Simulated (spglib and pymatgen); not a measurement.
**Nd2CuGe6 in Amm2**

```cif
data_Cu2Ge12Nd4
_chemical_formula_sum 'Nd4 Cu2 Ge12'
_space_group_name_H-M_alt 'Amm2'
_space_group_IT_number 38
_space_group_name_Hall 'A 2 -2'
_cell_length_a 4.16393
_cell_length_b 4.11374
_cell_length_c 21.93196
_cell_angle_alpha 90.000
_cell_angle_beta 90.000
_cell_angle_gamma 90.000
loop_
_atom_site_label
_atom_site_type_symbol
_atom_site_symmetry_multiplicity
_atom_site_Wyckoff_symbol
_atom_site_fract_x
_atom_site_fract_y
_atom_site_fract_z
_atom_site_occupancy
Nd1 Nd 2 a 0.00000 0.00000 0.00306 1
Nd2 Nd 2 a 0.00000 0.00000 0.66995 1
Cu1 Cu 2 b 0.50000 0.50000 0.72619 1
Ge1 Ge 2 a 0.00000 0.00000 0.28398 1
Ge2 Ge 2 a 0.00000 0.00000 0.39726 1
Ge3 Ge 2 b 0.50000 0.50000 0.04912 1
Ge4 Ge 2 b 0.50000 0.50000 0.61824 1
Ge5 Ge 2 b 0.50000 0.50000 0.39857 1
Ge6 Ge 2 b 0.50000 0.50000 0.28461 1
```

Task: Do the factor-group analysis of the Γ-point phonons.

Result: Point group mm2, 9 atoms in the primitive cell, 27 modes. Γ = 9A1 + 9B1 + 9B2. Acoustic: A1 + B1 + B2. IR active: 8A1 + 8B1 + 8B2. Raman active: 8A1 + 8B1 + 8B2. Silent: none. (Labels as in phonopy's character tables, standard setting.)

Task: Can this crystal be polar, piezoelectric or chiral, and how many independent tensor components has it?

Result: 
```
Quantity                                                                               Result
------------------------  -------------------------------------------------------------------
Point group                                                                               mm2
Centre of inversion                                                                        no
Chiral (Sohncke) group                                                                     no
Spontaneous polarisation                                                allowed, components z
Dielectric tensor                                       3 independent; non-zero ε11, ε22, ε33
Piezoelectric tensor                          5 independent; non-zero d15, d24, d31, d32, d33
Elastic tensor            9 independent; non-zero C11, C12, C13, C22, C23, C33, C44, C55, C66
```

(Cartesian frame: a along x, b in the xy plane; Voigt indices.)

The structure is the DFT-relaxed one (GGA, GGA+U or r2SCAN) of Materials Project entry mp-1092251. (spglib and pymatgen; tolerance 0.01 Å.)
